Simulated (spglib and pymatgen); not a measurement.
An unreduced description of a crystal follows.

```
Cs3FeS3
1.0
    9.84143    -3.66220     0.00000
    9.84143    -3.66220   -13.52621
    9.84143     3.66220   -13.52621
Cs Fe S
12 4 12
Direct
  0.98940   0.83968   0.71527
  0.44326   0.03436   0.77365
  0.73634   0.38782   0.42019
  0.89790   0.62803   0.37188
  0.39790   0.88287   0.61704
  0.53476   0.24601   0.11704
  0.19632   0.78130   0.27365
  0.69632   0.48622   0.06873
  0.23634   0.09274   0.21527
  0.94326   0.73928   0.56873
  0.48940   0.13476   0.92019
  0.03476   0.99117   0.87188
  0.05631   0.51703   0.16445
  0.37635   0.35701   0.32447
  0.87635   0.35701   0.82447
  0.55631   0.51703   0.66445
  0.88869   0.27557   0.02269
  0.62225   0.04201   0.52269
  0.54397   0.59847   0.46623
  0.28021   0.57964   0.03796
  0.15245   0.29440   0.45096
  0.81041   0.83203   0.96623
  0.78021   0.16664   0.95096
  0.65245   0.70740   0.53796
  0.12225   0.30933   0.75537
  0.38869   0.54289   0.25537
  0.04397   0.33115   0.23355
  0.31041   0.56471   0.73355
```

Question: What is the symmetry of this crystal? Give space group, standard cell and sites.

Answer: Orthorhombic, point group mmm, Pearson symbol oS56; the primitive cell holds 28 atoms. Sites, in one of the equivalent choices of origin:

Space group Cmce (No. 64); a = 19.6829 Å, b = 7.3244 Å, c = 13.5262 Å, α = 90.00°, β = 90.00°, γ = 90.00°

```json
[
 {"atom": "Cs", "site": "8f", "symmetry": "m..", "x": "0.0000", "y": "0.3726", "z": "0.1816"},
 {"atom": "Cs", "site": "16g", "symmetry": "1", "x": "0.3233", "y": "0.1475", "z": "0.1265"},
 {"atom": "Fe", "site": "8d", "symmetry": "2..", "x": "0.0800", "y": "0.0000", "z": "0.0000"},
 {"atom": "S", "site": "8f", "symmetry": "m..", "x": "0.0000", "y": "0.2935", "z": "0.4361"},
 {"atom": "S", "site": "16g", "symmetry": "1", "x": "0.1446", "y": "0.1337", "z": "0.1168"}
]
```

Structure: Materials Project mp-1193282, relaxed with DFT. (spglib and pymatgen; tolerance 0.01 Å.)
